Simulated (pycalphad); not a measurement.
An equivalent pycalphad script:

```python
from pycalphad import Database, equilibrium, calculate, variables as v
import numpy as np
db = Database('COST507.tdb')
comps = ['TI', 'TA', 'VA']
phases = ['BCC_A2', 'HCP_A3', 'LIQUID']
eq = equilibrium(db, comps, phases, {v.X('TA'): 0.0143, v.T: np.arange(2850, 499, -50), v.P: 101325, v.N: 1}, output=['HM', 'SM'])
```

Computed with pycalphad from the COST 507 light-alloy database (1999), at 1 atm. The data set is of 1999 and partly superseded. Phase fractions are per mole of atoms. Diffusion is slow at the low end, where real alloys seldom reach equilibrium.

Results at three of the temperatures:

```
T = 1850.00 K, P = 101325 Pa, N = 1 mol of atoms
G = -113246 J/mol, H = 52515 J/mol, S = 89.60 J/(mol K)  (SER reference)
chemical potentials (J/mol): Ti -112324, Ta -176834
phase             fraction      x(Ti)      x(Ta)
BCC_A2              1.0000     0.9857     0.0143
```

```
T = 1400.00 K, P = 101325 Pa, N = 1 mol of atoms
G = -74972 J/mol, H = 37488 J/mol, S = 80.33 J/(mol K)  (SER reference)
chemical potentials (J/mol): Ti -74295, Ta -121624
phase             fraction      x(Ti)      x(Ta)
BCC_A2              1.0000     0.9857     0.0143
```

```
T = 900.00 K, P = 101325 Pa, N = 1 mol of atoms
G = -38777 J/mol, H = 17681 J/mol, S = 62.73 J/(mol K)  (SER reference)
chemical potentials (J/mol): Ti -38515, Ta -56888
phase             fraction      x(Ti)      x(Ta)
HCP_A3              1.0000     0.9857     0.0143
```

Changes of the phase set, refined by bisection:

| T (K) | phases above | phases below |
|---|---|---|
| 1959.6 | LIQUID | BCC_A2 + LIQUID |
| 1952.7 | BCC_A2 + LIQUID | BCC_A2 |
| 1132.9 | BCC_A2 | BCC_A2 + HCP_A3 |
| 1092.3 | BCC_A2 + HCP_A3 | HCP_A3 |
| 635.2 | HCP_A3 | BCC_A2 + HCP_A3 |

BCC_A2 is bcc; HCP_A3 is hcp.
